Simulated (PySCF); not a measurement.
Gas-phase reaction: GeSe + 2 H2 = H2Se + GeH2

Energies from PySCF, thermal terms from the rigid-rotor harmonic-oscillator model, ideal gas at 1 bar. † marks an energy on the PBE0/def2-TZVP geometry and frequencies; other levels use their own. MP2 and CCSD(T) freeze the core. All species are closed-shell singlets. Ge, Se: all electrons, no relativistic terms. GeH2: computed as isolated molecules; such fragments, hydroxides, amides, oligomers or adducts are transient or little studied in the gas. MP2 isn't extrapolated to the basis-set limit; its ΔH°(298 K) is 150.3 kJ in def2-SVP and 157.9 kJ in def2-TZVPP. CCSD(T) isn't extrapolated to the basis-set limit; its ΔH°(298 K) is 129.9 kJ in def2-SVP and 134.6 kJ in def2-TZVPP. The harmonic model lacks anharmonicity and excited electronic states, which grow with temperature; levels with a mode under 35 cm⁻¹ are left out.

```csv
level,"ΔE electronic, kJ","ΔH°(298 K), kJ","ΔS°(298 K), J/K","ΔG°(2500 K), kJ"
BLYP/def2-TZVP†,156,158,-69,360
CCSD(T)/def2-TZVPP†,132,135,-69,337
HF/def2-TZVP†,97,99,-69,302
M06-2X/def2-TZVP†,141,144,-69,346
MP2/def2-SVP†,148,150,-69,353
MP2/def2-TZVPP†,155,158,-69,360
PBE/def2-SVP,129,131,-69,333
PBE0/def2-QZVP†,123,126,-69,328
PBE0/def2-TZVP,125,127,-69,330
r2SCAN/def2-TZVP†,143,145,-69,348
ωB97M-V/def2-TZVP†,119,122,-69,324
```
ΔH° is lowest at HF/def2-TZVP† and highest at BLYP/def2-TZVP†. No reference value is set beside these.
